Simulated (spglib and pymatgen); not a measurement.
An unreduced description of a crystal follows.

```cif
data_As6Ca10
_chemical_formula_sum 'As6 Ca10'
_space_group_name_H-M_alt 'P 1'
_space_group_IT_number 1
_cell_length_a 8.49881
_cell_length_b 6.77259
_cell_length_c 8.49881
_cell_angle_alpha 90.000
_cell_angle_beta 60.000
_cell_angle_gamma 90.000
loop_
_space_group_symop_operation_xyz
  'x, y, z'
loop_
_atom_site_label
_atom_site_type_symbol
_atom_site_fract_x
_atom_site_fract_y
_atom_site_fract_z
_atom_site_occupancy
As1 As 0.66641 0.95458 0.99881 1
As2 As 0.27723 0.45458 0.99881 1
As3 As 0.66641 0.45458 0.38799 1
As4 As 0.88805 0.95458 0.38799 1
As5 As 0.88805 0.45458 0.77717 1
As6 As 0.27723 0.95458 0.77717 1
Ca1 Ca 0.53112 0.45458 0.13410 1
Ca2 Ca 0.61057 0.70458 0.72132 1
Ca3 Ca 0.02334 0.45458 0.38799 1
Ca4 Ca 0.61057 0.20458 0.72132 1
Ca5 Ca 0.53112 0.95458 0.38799 1
Ca6 Ca 0.94390 0.70458 0.05466 1
Ca7 Ca 0.94390 0.20458 0.05466 1
Ca8 Ca 0.02334 0.95458 0.64188 1
Ca9 Ca 0.27723 0.45458 0.64188 1
Ca10 Ca 0.27723 0.95458 0.13410 1
```

### Question
Reduce this cell to its standard setting and name the space group.

### Answer
Hexagonal, point group 6/mmm, Pearson symbol hP16; the primitive cell holds 16 atoms. Sites, in one of the equivalent choices of origin:

Space group P6₃/mcm (No. 193); a = b = 8.499 Å, c = 6.773 Å, α = β = 90.00°, γ = 120.00°

```json
[
 {"atom": "Ca", "site": "4d", "symmetry": "3.2", "x": "0.3333", "y": "0.6667", "z": "0.0000"},
 {"atom": "Ca", "site": "6g", "symmetry": "m2m", "x": "0.2539", "y": "0.2539", "z": "0.2500"},
 {"atom": "As", "site": "6g", "symmetry": "m2m", "x": "0.6108", "y": "0.6108", "z": "0.2500"}
]
```

The structure is the DFT-relaxed one (GGA, GGA+U or r2SCAN) of Materials Project entry mp-10047. By spglib and pymatgen, symprec 0.01 Å.
